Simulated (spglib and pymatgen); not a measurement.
Space group R-3m, hexagonal axes (No. 166); a = 5.5577 Å, b = 5.5577 Å, c = 22.9874 Å, α = 90.00°, β = 90.00°, γ = 120.00°

```
atom  site  symmetry       x       y       z
----  ----  --------  ------  ------  ------
Eu      6c        3m  0.0000  0.0000  0.1439
Eu      3a       -3m  0.0000  0.0000  0.0000
B       6c        3m  0.0000  0.0000  0.3312
Pt     18h        .m  0.0023  0.5012  0.0654
Pt      3b       -3m  0.0000  0.0000  0.5000
```

Task: Decompose the zone-centre vibrations into irreducible representations and say which are IR or Raman active.

Result: Point group -3m, 12 atoms in the primitive cell, 36 modes. Γ = 4A1g + A2g + 5Eg + A1u + 6A2u + 7Eu. Acoustic: A2u + Eu. IR active: 5A2u + 6Eu. Raman active: 4A1g + 5Eg. Silent: A2g + A1u. (Labels as in phonopy's character tables, standard setting.)

Task: Can this crystal be polar, piezoelectric or chiral, and how many independent tensor components has it?

Result: 
- Point group: -3m
- Centre of inversion: yes
- Chiral (Sohncke) group: no
- Spontaneous polarisation: forbidden
- Dielectric tensor: 2 independent; non-zero ε11, ε22, ε33
- Piezoelectric tensor: all zero
- Elastic tensor: 6 independent; non-zero C11, C12, C13, C14, C22, C23, C24, C33, C44, C55, C56, C66

(Cartesian frame: a along x, b in the xy plane; Voigt indices.)

Structure: Materials Project mp-1102298, relaxed with DFT. By spglib and pymatgen, symprec 0.01 Å.
